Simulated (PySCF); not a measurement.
Gas-phase reaction: Sb(CH3)3 = SbH3 + 3 CH2

Computed with PySCF and rigid-rotor harmonic-oscillator thermochemistry at 1 bar. † marks an energy on the PBE0/def2-TZVP geometry and frequencies; other levels use their own. Open shells (unrestricted): CH2 (multiplicity 3); the rest are closed-shell singlets. Sb: scalar-relativistic def2 core potential, no spin-orbit coupling. The harmonic model lacks anharmonicity and excited electronic states, which grow with temperature; levels with a mode under 35 cm⁻¹ are left out. Soft modes under 120 cm⁻¹ make the harmonic entropy rough for Sb(CH3)3.

ΔH° and ΔS° at 298 K: BLYP/def2-TZVP† 1220 kJ, 461 J/K; M06-2X/def2-TZVP† 1269 kJ, 461 J/K; PBE/def2-SVP 1281 kJ, 459 J/K.

With the heat capacities included, give log10 K (1 bar) at 500, 600, 1200, 1600, 2500 K from BLYP/def2-TZVP†, M06-2X/def2-TZVP†, PBE/def2-SVP.


```
T (K)  BLYP/def2-TZVP†  M06-2X/def2-TZVP†  PBE/def2-SVP
-----  ---------------  -----------------  ------------
500             -103.3             -108.4        -109.7
600              -82.0              -86.2         -87.4
1200             -28.9              -31.0         -31.7
1600             -15.8              -17.4         -18.0
2500              -1.9               -2.9          -3.4
```
